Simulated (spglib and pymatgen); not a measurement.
```yaml
crystal:
  lattice:
    - [3.15510, 1.82160, 2.67900]
    - [-3.15510, 1.82160, 2.67900]
    - [0.00000, -3.64320, 2.67900]
  atoms:
    - { symbol: K, position: [0.50579, 0.50579, 0.50579] }
    - { symbol: I, position: [0.00474, 0.00474, 0.00474] }
    - { symbol: O, position: [0.59999, 0.03537, 0.05734] }
    - { symbol: O, position: [0.05734, 0.59999, 0.03537] }
    - { symbol: O, position: [0.03537, 0.05734, 0.59999] }
```

Task: What is the symmetry of this crystal? Give space group, standard cell and sites.

Result: Trigonal, point group 3, Pearson symbol hR5; the primitive cell holds 5 atoms. Sites, in one of the equivalent choices of origin:

Space group R3, hexagonal axes (No. 146); a = b = 6.3102 Å, c = 8.0370 Å, α = β = 90.00°, γ = 120.00°

| atom | site | symmetry | x | y | z |
|---|---|---|---|---|---|
| K | 3a | 3. | 0.0000 | 0.0000 | 0.5058 |
| I | 3a | 3. | 0.0000 | 0.0000 | 0.0047 |
| O | 9b | 1 | 0.3691 | 0.1736 | 0.2309 |

Structure: Materials Project mp-1223446, relaxed with DFT. By spglib and pymatgen, symprec 0.01 Å.
